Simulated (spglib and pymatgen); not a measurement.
Space group C2/m (No. 12); a = 10.643 Å, b = 4.622 Å, c = 7.589 Å, α = 90.00°, β = 133.02°, γ = 90.00°

```tsv
atom	site	symmetry	x	y	z
Eu	4i	m	0.0463	0.5000	0.3081
Ga	4i	m	0.1590	0.0000	0.1007
Au	4i	m	0.1800	0.0000	0.7334
```

### Question
Decompose the zone-centre vibrations into irreducible representations and say which are IR or Raman active.

### Answer
Point group 2/m, 6 atoms in the primitive cell, 18 modes. Γ = 6Ag + 3Bg + 3Au + 6Bu. Acoustic: Au + 2Bu. IR active: 2Au + 4Bu. Raman active: 6Ag + 3Bg. Silent: none. (Labels as in phonopy's character tables, standard setting.)

Structure: Materials Project mp-1225205, relaxed with DFT. (spglib and pymatgen; tolerance 0.01 Å.)
